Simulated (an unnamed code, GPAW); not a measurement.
## Geometry or basis: what sets the conductance of cyanobenzenedithiol between two Cu chains

Wanted: T(E) of cyanobenzenedithiol between two Cu chains at a relaxed geometry in two programs, beside the unrelaxed structure.

Method: unnamed-code plane waves; relaxation of the junction with the lead ends held, in the first sound run; inputs show where later runs differ, in GPAW 26.7.0 and the unnamed code.

### 1. Starting point

The cell holds 25 atoms: 12 Cu, 2 S, 7 C, 3 H and 1 N. Cell: a = 14.158 Å, b = 9.097 Å, c = 33.481 Å, α = 90.0°, β = 90.0°, γ = 90.0°. Regions: left lead, 6 atoms (6 Cu); channel, 13 atoms (2 S, 7 C, 3 H and 1 N); right lead, 6 atoms (6 Cu). Vacuum lies along a and b. The structure is stacked along c, and the current runs across the ab planes.

### 2. Relaxing the atoms

Transmission follows bond lengths closely, so the atoms between the held lead ends are relaxed first, from a slightly shaken start that lets symmetry break.

File input.yaml:

```yaml
crystal:
  lattice:
    - [14.1581257314, 0.0, 0.0]
    - [0.0, 9.097316965, 0.0]
    - [0.0, 0.0, 33.4806731576]
  atoms:
    - { symbol: Cu, position: [0.5, 0.5, 0.0343481744] }
    - { symbol: Cu, position: [0.5, 0.5, 0.1030445231] }
    - { symbol: Cu, position: [0.5, 0.5, 0.1717408719] }
    - { symbol: Cu, position: [0.5, 0.5, 0.2404372207] }
    - { symbol: Cu, position: [0.5007501834, 0.4999836258, 0.3086572367] }
    - { symbol: Cu, position: [0.4951761275, 0.5000617172, 0.3786608771] }
    - { symbol: S, position: [0.3821599415, 0.6409836047, 0.4058765211] }
    - { symbol: C, position: [0.3857868666, 0.6360331362, 0.4568045647] }
    - { symbol: H, position: [0.5356686635, 0.6386689812, 0.4617433015] }
    - { symbol: H, position: [0.2321349497, 0.6406813153, 0.4619433726] }
    - { symbol: C, position: [0.4660937834, 0.6345312712, 0.4778168953] }
    - { symbol: C, position: [0.297017112, 0.6338388788, 0.4788206787] }
    - { symbol: C, position: [0.4681038674, 0.6329402178, 0.5180367617] }
    - { symbol: C, position: [0.2943474094, 0.6293013921, 0.5201969727] }
    - { symbol: H, position: [0.2281505643, 0.6357293029, 0.5357618844] }
    - { symbol: C, position: [0.5583758885, 0.632964423, 0.5400294117] }
    - { symbol: C, position: [0.3845299754, 0.6278639415, 0.5425271292] }
    - { symbol: "N", position: [0.6291096011, 0.6320058311, 0.5552111601] }
    - { symbol: S, position: [0.3745568565, 0.6293800979, 0.5946354863] }
    - { symbol: Cu, position: [0.5034060017, 0.4983253066, 0.6226327148] }
    - { symbol: Cu, position: [0.501237183, 0.5069650387, 0.6923084423] }
    - { symbol: Cu, position: [0.5, 0.5, 0.7595627793] }
    - { symbol: Cu, position: [0.5, 0.5, 0.8282591281] }
    - { symbol: Cu, position: [0.5, 0.5, 0.8969554769] }
    - { symbol: Cu, position: [0.5, 0.5, 0.9656518256] }
kpoints:
  mp_grid: { grid: [1, 1, 3] }
hamiltonian:
  xc: pbe
scf:
  occupations: { method: fermi_dirac, width: 0.1 }
relax:
  f_tol: 0.03
  max_steps: 80
  constraints: [{ sites: [0, 1, 2, 3, 21, 22, 23, 24] }]
```

The run is started by

```console
$ dft run input.yaml --threads 4 --pin off --max-ram 8192MiB --backend cpu --events-out ev --progress --plain --runs-dir out
```

Numbers of over 12 decimals in the logs are rounded to 6 here.

Log:

```text
Engine: dft, aarch64-unknown-linux-gnu
Pseudopotentials: kind: paw
Pseudopotential: Cu, paw, valence charge 19, recommended cutoff 420 eV (normal), Cu.paw
Pseudopotential: S, paw, valence charge 6, recommended cutoff 420 eV (normal), S.paw
Pseudopotential: C, paw, valence charge 4, recommended cutoff 420 eV (normal), C.paw
Pseudopotential: H, paw, valence charge 1, recommended cutoff 420 eV (normal), H.paw
Pseudopotential: N, paw, valence charge 5, recommended cutoff 420 eV (normal), N.paw
Functional definition: PBE
  parameter kappa = 0.804
  parameter beta = 0.066725
  exchange = pbe_x(kappa = kappa, mu = beta*pi^2/3)
  correlation = pbe_c(beta = beta)
Crystal: 25 atoms, lattice volume = 4312.343 Å³
Basis set: ecut = 420 eV, 84295 PW (Γ), exchange–correlation on 192×128×450 points (8 copies of the dense FFT grid, shifted against one another)
Bands: 166, of which v1, the nominal top of the filled ones, is band 138 counted from 1 (137 counted from 0)
Symmetry: 1 space group operations
Space group: P1 (ITA 1), of the structure as read, at distance tolerance 1.6e-4 Å
k-points: 2 of 3 (time reversal used)
Non-local potential: Cu, projectors of the file, l = 0: 3, l = 1: 2, l = 2: 3, l = 3: 1
Non-local potential: S, projectors of the file, l = 0: 2, l = 1: 2, l = 2: 2
Non-local potential: C, projectors of the file, l = 0: 2, l = 1: 2, l = 2: 1
Non-local potential: H, projectors of the file, l = 0: 2, l = 1: 1
Non-local potential: N, projectors of the file, l = 0: 2, l = 1: 2, l = 2: 1
PAW form: soft (Blöchl's): semilocal exchange-correlation on the pseudo side does not see the compensation charge
PAW one-centre angular grid: Cu, 590 points (default); XC on 64 Gauss nodes
PAW one-centre angular grid: S, 110 points (default); XC on 64 Gauss nodes
PAW one-centre angular grid: C, 110 points (default); XC on 64 Gauss nodes
PAW one-centre angular grid: H, 110 points (default); XC on 64 Gauss nodes
PAW one-centre angular grid: N, 110 points (default); XC on 64 Gauss nodes
Initial density: superposition of atomic densities (neutral atoms: chi_scale 0, normalization atom), corrected by the library's trained network
Initial wavefunctions: pseudopotential atomic-orbital guess
Functional: x = pbe(κ = 0.804, μ = 0.219515), c = pbe(β = 0.066725)
SCF iter   1: F=—  HF=-83468.641927 eV  |F-HF|=—  |Δ(HF+E_count)|=         —  Δρ=2.56e-3  dr2=9.45e-1  ethr=1.77e-3  ⟨swp⟩=9.5  Hψ=1468  notcnv=0  defer=16
preconditioner: auto → LDOS  [metal: Δε(μ)=0.059 eV  Ē_g=6.380 eV  σ=0.100 eV  W_gap=0.14  n_scr=372 (ndim 8)  ℏωp=7.6 eV  f_vac=0.834  D(μ)=16.49/eV (n_scr^D=36)  β→1.0]
SCF iter   2: F=—  HF=-83468.617906 eV  |F-HF|=—  |Δ(HF+E_count)|=   2.40e-2  Δρ=1.83e-3  dr2=1.72e-1  ethr=3.43e-4  ⟨swp⟩=2.0  Hψ=586  notcnv=0  defer=32
SCF iter   3: F=—  HF=-83468.628292 eV  |F-HF|=—  |Δ(HF+E_count)|=   1.04e-2  Δρ=1.33e-3  dr2=9.06e-2  ethr=6.25e-5  ⟨swp⟩=3.0  Hψ=502  notcnv=0  defer=32
SCF iter   4: F=—  HF=-83468.627239 eV  |F-HF|=—  |Δ(HF+E_count)|=   1.05e-3  Δρ=4.86e-4  dr2=1.42e-2  ethr=3.28e-5  ⟨swp⟩=2.0  Hψ=436  notcnv=0  defer=32
SCF iter   5: F=—  HF=-83468.628966 eV  |F-HF|=—  |Δ(HF+E_count)|=   1.73e-3  Δρ=1.87e-4  dr2=1.92e-3  ethr=5.15e-6  ⟨swp⟩=2.0  Hψ=392  notcnv=0  defer=32
SCF iter   6: F=—  HF=-83468.630122 eV  |F-HF|=—  |Δ(HF+E_count)|=   1.16e-3  Δρ=1.02e-4  dr2=5.26e-4  ethr=6.97e-7  ⟨swp⟩=2.0  Hψ=378  notcnv=0  defer=32
SCF iter   7: F=—  HF=-83468.630346 eV  |F-HF|=—  |Δ(HF+E_count)|=   2.24e-4  Δρ=5.07e-5  dr2=1.32e-4  ethr=1.91e-7  ⟨swp⟩=2.0  Hψ=448  notcnv=0  defer=32
SCF iter   8: F=—  HF=-83468.630453 eV  |F-HF|=—  |Δ(HF+E_count)|=   1.07e-4  Δρ=3.17e-5  dr2=5.14e-5  ethr=4.79e-8  ⟨swp⟩=2.5  Hψ=455  notcnv=0  defer=32
SCF iter   9: F=-83468.630572 eV  HF=-83468.630522 eV  |F-HF|=4.93e-5  |Δ(HF+E_count)|=   6.89e-5  Δρ=1.59e-5  dr2=1.21e-5  ethr=8.15e-9  ⟨swp⟩=4.0  Hψ=1038  notcnv=0
SCF 1 converged in 9 iterations: F = -83468.630572 eV  dr2 = 1.21e-5
  greatest PAW one-centre occupation: 1.000 electrons in one spin orbital (limit 2), on the Cu atom at site 19 (counted from 0), in its partial waves of l = 0
relax step   1: F+E_penalty+E_count = -83468.63057154 eV  Δ(F+E_penalty+E_count) = +0.000e0 eV  max|allowed force component| = 5.690e0 eV/Å  Δτ_max = 0.0000 Å  (9 SCF iters, dr2 threshold 2.25e-5 eV, accepted)
Initial density: handed on by an earlier stage of this run
Initial wavefunctions: those handed on with the density
iter 1 solved again at ethr=3.72e-4 eV; its pass at ethr=3.10e-3 eV (dr2=1.03e0 eV) is discarded
SCF iter   1: F=—  HF=-83469.576868 eV  |F-HF|=—  |Δ(HF+E_count)|=         —  Δρ=6.09e-3  dr2=1.06e0  ethr=3.72e-4  ⟨swp⟩=2.0  Hψ=1268  notcnv=0  defer=27
preconditioner: auto → LDOS  [metal: Δε(μ)=0.060 eV  Ē_g=6.348 eV  σ=0.100 eV  W_gap=0.15  n_scr=372 (ndim 8)  ℏωp=7.6 eV  f_vac=0.838  D(μ)=14.82/eV (n_scr^D=32)  β→1.0]
SCF iter   2: F=—  HF=-83469.454723 eV  |F-HF|=—  |Δ(HF+E_count)|=   1.22e-1  Δρ=3.15e-3  dr2=4.91e-1  ethr=3.72e-4  ⟨swp⟩=3.5  Hψ=701  notcnv=0  defer=27
SCF iter   3: F=—  HF=-83469.328099 eV  |F-HF|=—  |Δ(HF+E_count)|=   1.27e-1  Δρ=2.00e-3  dr2=1.37e-1  ethr=1.78e-4  ⟨swp⟩=3.0  Hψ=755  notcnv=0  defer=32
SCF iter   4: F=—  HF=-83469.310913 eV  |F-HF|=—  |Δ(HF+E_count)|=   1.72e-2  Δρ=5.80e-4  dr2=1.60e-2  ethr=4.97e-5  ⟨swp⟩=2.0  Hψ=457  notcnv=0  defer=32
SCF iter   5: F=—  HF=-83469.313170 eV  |F-HF|=—  |Δ(HF+E_count)|=   2.26e-3  Δρ=2.43e-4  dr2=3.01e-3  ethr=5.79e-6  ⟨swp⟩=3.0  Hψ=646  notcnv=0  defer=32
SCF iter   6: F=—  HF=-83469.315588 eV  |F-HF|=—  |Δ(HF+E_count)|=   2.42e-3  Δρ=2.69e-4  dr2=2.63e-3  ethr=1.09e-6  ⟨swp⟩=2.0  Hψ=548  notcnv=0  defer=32
SCF iter   7: F=—  HF=-83469.316318 eV  |F-HF|=—  |Δ(HF+E_count)|=   7.30e-4  Δρ=8.45e-5  dr2=3.12e-4  ethr=9.53e-7  ⟨swp⟩=2.0  Hψ=352  notcnv=0  defer=32
SCF iter   8: F=—  HF=-83469.316493 eV  |F-HF|=—  |Δ(HF+E_count)|=   1.75e-4  Δρ=3.27e-5  dr2=3.46e-5  ethr=1.13e-7  ⟨swp⟩=2.0  Hψ=446  notcnv=0  defer=32
SCF iter   9: F=-83469.316612 eV  HF=-83469.316558 eV  |F-HF|=5.47e-5  |Δ(HF+E_count)|=   6.41e-5  Δρ=1.43e-5  dr2=7.79e-6  ethr=1.25e-8  ⟨swp⟩=4.0  Hψ=892  notcnv=0
SCF 2 converged in 9 iterations: F = -83469.316612 eV  dr2 = 7.79e-6
relax step   2: F+E_penalty+E_count = -83469.31661227 eV  Δ(F+E_penalty+E_count) = -6.860e-1 eV  max|allowed force component| = 1.701e0 eV/Å  Δτ_max = 0.1927 Å  (9 SCF iters, dr2 threshold 1.00e-4 eV, accepted)
iter 1 solved again at ethr=4.48e-4 eV; its pass at ethr=3.10e-3 eV (dr2=1.24e0 eV) is discarded
[...]
relax step  21: F+E_penalty+E_count = -83470.45105251 eV  Δ(F+E_penalty+E_count) = -1.993e-2 eV  max|allowed force component| = 3.573e-1 eV/Å  Δτ_max = 0.1943 Å  (7 SCF iters, dr2 threshold 9.07e-5 eV, accepted)
relax step  22: F+E_penalty+E_count = -83470.47559682 eV  Δ(F+E_penalty+E_count) = -2.454e-2 eV  max|allowed force component| = 3.324e-1 eV/Å  Δτ_max = 0.1941 Å  (7 SCF iters, dr2 threshold 1.00e-4 eV, accepted)
relax step  23: F+E_penalty+E_count = -83470.49954980 eV  Δ(F+E_penalty+E_count) = -2.395e-2 eV  max|allowed force component| = 2.113e-1 eV/Å  Δτ_max = 0.1944 Å  (7 SCF iters, dr2 threshold 9.56e-5 eV, accepted)
relax step  24: F+E_penalty+E_count = -83470.51391596 eV  Δ(F+E_penalty+E_count) = -1.437e-2 eV  max|allowed force component| = 9.728e-2 eV/Å  Δτ_max = 0.1949 Å  (9 SCF iters, dr2 threshold 1.80e-5 eV, accepted)
relax step  25: F+E_penalty+E_count = -83470.52280025 eV  Δ(F+E_penalty+E_count) = -8.884e-3 eV  max|allowed force component| = 1.843e-1 eV/Å  Δτ_max = 0.1951 Å  (11 SCF iters, dr2 threshold 2.01e-6 eV, accepted)
relax step  26: F+E_penalty+E_count = -83470.52831550 eV  Δ(F+E_penalty+E_count) = -5.515e-3 eV  max|allowed force component| = 9.601e-2 eV/Å  Δτ_max = 0.1862 Å  (10 SCF iters, dr2 threshold 7.20e-6 eV, accepted)
relax step  27: F+E_penalty+E_count = -83470.53271225 eV  Δ(F+E_penalty+E_count) = -4.397e-3 eV  max|allowed force component| = 5.968e-2 eV/Å  Δτ_max = 0.1238 Å  (11 SCF iters, dr2 threshold 2.50e-6 eV, accepted)
relax step  28: F+E_penalty+E_count = -83470.53671921 eV  Δ(F+E_penalty+E_count) = -4.007e-3 eV  max|allowed force component| = 8.021e-2 eV/Å  Δτ_max = 0.1929 Å  (12 SCF iters, dr2 threshold 9.66e-7 eV, accepted)
relax step  29: F+E_penalty+E_count = -83470.53854901 eV  Δ(F+E_penalty+E_count) = -1.830e-3 eV  max|allowed force component| = 7.830e-2 eV/Å  Δτ_max = 0.0697 Å  (8 SCF iters, dr2 threshold 2.49e-6 eV, accepted)
relax step  30: F+E_penalty+E_count = -83470.54069283 eV  Δ(F+E_penalty+E_count) = -2.144e-3 eV  max|allowed force component| = 5.537e-2 eV/Å  Δτ_max = 0.1337 Å  (9 SCF iters, dr2 threshold 5.84e-6 eV, accepted)
relax step  31: F+E_penalty+E_count = -83470.54150320 eV  Δ(F+E_penalty+E_count) = -8.104e-4 eV  max|allowed force component| = 5.582e-2 eV/Å  Δτ_max = 0.0774 Å  (8 SCF iters, dr2 threshold 1.53e-6 eV, accepted)
relax step  32: F+E_penalty+E_count = -83470.54207579 eV  Δ(F+E_penalty+E_count) = -5.726e-4 eV  max|allowed force component| = 1.463e-2 eV/Å  Δτ_max = 0.0372 Å  (7 SCF iters, dr2 threshold 1.56e-6 eV, accepted)
iter 1 solved again at ethr=3.04e-10 eV; its pass at ethr=3.10e-3 eV (dr2=8.40e-7 eV) is discarded
SCF iter   1: F=—  HF=-83470.542068 eV  |F-HF|=—  |Δ(HF+E_count)|=         —  Δρ=3.94e-6  dr2=8.41e-7  ethr=3.04e-10  ⟨swp⟩=1.0  Hψ=890  notcnv=0  defer=26
preconditioner: auto → LDOS  [insulator: Δε(μ)=0.511 eV  Ē_g=6.287 eV  σ=0.100 eV  W_gap=0.52  n_scr=372 (ndim 8)  ℏωp=7.5 eV  f_vac=0.839  D(μ)=14.65/eV (n_scr^D=28)  ε∞_Penn≈2.4  β→1.0]
SCF iter   2: F=—  HF=-83470.542074 eV  |F-HF|=—  |Δ(HF+E_count)|=   6.56e-6  Δρ=4.10e-6  dr2=5.19e-7  ethr=3.04e-10  ⟨swp⟩=2.0  Hψ=577  notcnv=0  defer=26
SCF iter   3: F=—  HF=-83470.542075 eV  |F-HF|=—  |Δ(HF+E_count)|=   1.10e-6  Δρ=2.74e-6  dr2=2.53e-7  ethr=1.88e-10  ⟨swp⟩=2.0  Hψ=575  notcnv=0  defer=26
SCF iter   4: F=-83470.542076 eV  HF=-83470.542076 eV  |F-HF|=3.53e-7  |Δ(HF+E_count)|=   6.16e-7  Δρ=1.24e-6  dr2=6.10e-8  ethr=3.62e-11  ⟨swp⟩=3.0  Hψ=1041  notcnv=0
SCF 33 converged in 4 iterations: F = -83470.542076 eV  dr2 = 6.10e-8
relax step  33: F+E_penalty+E_count = -83470.54207647 eV  Δ(F+E_penalty+E_count) = -6.737e-7 eV  max|allowed force component| = 1.461e-2 eV/Å  Δτ_max = 0.0000 Å  (4 SCF iters, accepted)
SCF converged after 4 iterations
Free energy (F): -83470.542076 eV
Harris-Foulkes:  -83470.542076 eV  (|F-HF|=3.53e-7)
Internal energy: -83470.014243 eV  (E = F + TS)
E sigma→0 (E₀):  -83470.278160 eV
Entropy (-TS):   -0.527833 eV (-21.113 meV/atom)
Fermi energy:    -4.081330 eV
--- Per-component energies (eV) ---
  E_band       = -9238.648657
  E_kinetic    = 4603.477056
  E_local      = -145397.839485  (includes V_loc(G=0)·N_el)
  E_nonlocal   = 5095.542314
  E_hartree    = 67090.200254
  E_xc         = -1643.838435
  E_vxc        = -2021.408509  (∫ρ·V_xc dr)
  E_paw        = -22085.973487  (= ΣΔE_a)
  E_vpaw       = -5698.792483  (= ΣTr[D̂ρ^β])
  E_aug_tail   = -0.000610  (compensation charges beyond the density's cutoff)
  E_ewald      = 8868.418151
  E_smearing   = -0.527833  (= −TS)
  E_closure    = -0.000000  (closes the sum)
  Σ components = -83470.542076   (vs F -83470.542076, Δ=0.00e0)
--- Forces (eV/Å), atoms counted from 1 ---
  atom   1  Cu     0.00525775    -0.01008467     0.04182758
  atom   2  Cu     0.00021103    -0.01173443    -0.05513343
  atom   3  Cu    -0.03180420     0.08960003     0.07493229
  atom   4  Cu     0.01614678    -0.06892615     0.39189407
  atom   5  Cu     0.00171585    -0.00408512    -0.01420501
  atom   6  Cu     0.00769583    -0.00131262     0.00653975
  atom   7  S     -0.01461477    -0.00276550     0.00043416
  atom   8  C      0.01041767    -0.00556721     0.00156104
  atom   9  H     -0.00073514    -0.00112036    -0.00144894
  atom  10  H      0.00005830    -0.00269727    -0.00119089
  atom  11  C     -0.00138855     0.00649085    -0.00496012
  atom  12  C      0.00270836     0.00466051    -0.00716685
  atom  13  C      0.00013241     0.00001780     0.00046229
  atom  14  C     -0.00315901     0.00273815     0.00904086
  atom  15  H     -0.00009117    -0.00201091    -0.00197151
  atom  16  C      0.00112453    -0.00117915    -0.00085636
  atom  17  C     -0.00170126    -0.00363154    -0.00092484
  atom  18  N      0.00354657     0.00026423    -0.00171240
  atom  19  S      0.00204020     0.00177131    -0.00095753
  atom  20  Cu    -0.00307060     0.00206306    -0.00592955
  atom  21  Cu    -0.00416503    -0.00071854     0.00249285
  atom  22  Cu     0.11117212     0.00941181    -0.43103697
  atom  23  Cu    -0.12610572    -0.00410819     0.02294564
  atom  24  Cu     0.00951355     0.00227284    -0.00121038
  atom  25  Cu     0.01516907     0.00059891    -0.02346795
  max |Σ_I F_I| component: 7.46e-5 eV/Å
--- Relaxed structure (33 steps of the walk, 33 accepted, 0 SCFs on fresh bases) ---
  F+E_penalty+E_count = -83470.54207647 eV   max|allowed force component| = 1.461e-2 eV/Å
  atoms:
    - { symbol: Cu, position: [0.500000, 0.5, 0.034348] }
    - { symbol: Cu, position: [0.500000, 0.5, 0.103045] }
    - { symbol: Cu, position: [0.500000, 0.5, 0.171741] }
    - { symbol: Cu, position: [0.500000, 0.5, 0.240437] }
    - { symbol: Cu, position: [0.478610, 0.617009, 0.302449] }
    - { symbol: Cu, position: [0.509923, 0.511284, 0.364917] }
    - { symbol: S, position: [0.583309, 0.498717, 0.420720] }
    - { symbol: C, position: [0.522314, 0.503731, 0.466345] }
    - { symbol: H, position: [0.654367, 0.525227, 0.498425] }
    - { symbol: H, position: [0.378277, 0.483891, 0.445150] }
    - { symbol: C, position: [0.577959, 0.515052, 0.501101] }
    - { symbol: C, position: [0.423148, 0.492035, 0.471522] }
    - { symbol: C, position: [0.536642, 0.511722, 0.539228] }
    - { symbol: C, position: [0.382129, 0.490054, 0.509075] }
    - { symbol: H, position: [0.305640, 0.480732, 0.511784] }
    - { symbol: C, position: [0.591165, 0.520036, 0.574623] }
    - { symbol: C, position: [0.436398, 0.498784, 0.544590] }
    - { symbol: N, position: [0.629829, 0.525728, 0.605907] }
    - { symbol: S, position: [0.380615, 0.493205, 0.591034] }
    - { symbol: Cu, position: [0.500476, 0.508054, 0.632331] }
    - { symbol: Cu, position: [0.429541, 0.495805, 0.696686] }
    - { symbol: Cu, position: [0.500000, 0.5, 0.759563] }
    - { symbol: Cu, position: [0.500000, 0.5, 0.828259] }
    - { symbol: Cu, position: [0.500000, 0.5, 0.896955] }
    - { symbol: Cu, position: [0.500000, 0.5, 0.9656518256] }
```

Wall time 43 min (4 threads of Arm Neoverse N1, shared host); peak memory 5.8 GiB; 2.8 h of CPU time.

Relaxation path (22 of 33):

```tsv
step	energy less that of the first step (eV)	largest force component (eV/Å)
1	0.0000	5.6896
3	-0.9423	0.9011
4	-1.1186	0.5767
6	-1.4363	0.2667
7	-1.5143	0.2008
9	-1.6317	0.2296
10	-1.6604	0.1931
12	-1.6950	0.1878
13	-1.7117	0.1259
15	-1.7305	0.1082
16	-1.7384	0.1195
18	-1.7623	0.2017
19	-1.7812	0.2856
21	-1.8205	0.3573
22	-1.8450	0.3324
24	-1.8833	0.0973
25	-1.8922	0.1843
27	-1.9021	0.0597
28	-1.9061	0.0802
30	-1.9101	0.0554
31	-1.9109	0.0558
33	-1.9115	0.0146
```

The atoms that moved most (Å):

```tsv
atom	dx	dy	dz	length
S7	2.848	-1.294	0.497	3.167
H10	2.069	-1.426	-0.562	2.575
H9	1.681	-1.032	1.228	2.323
C8	1.933	-1.204	0.319	2.299
C12	1.786	-1.290	-0.244	2.217
C11	1.584	-1.087	0.780	2.073
H15	1.097	-1.410	-0.803	1.959
N18	0.010	-0.967	1.697	1.953
```

Numbers from this step:

```yaml
free_energy: -83470.5421 eV
smearing_term_ts: 0.5278 eV
symmetry_operations: 1
```

The relaxation lowered the energy of the cell by 1.91 eV.

(Part 1 of 4 ends here.)

[Logs are printed without paths, hosts, clocks, repeated set-up lines and the standing remarks that a program may print on its own settings, such as how far it seeks lower states.]

[Hosts, paths, dates, database ids (printed as entryN), source tags and the programs' standing remarks are cut or masked in the printed files.]
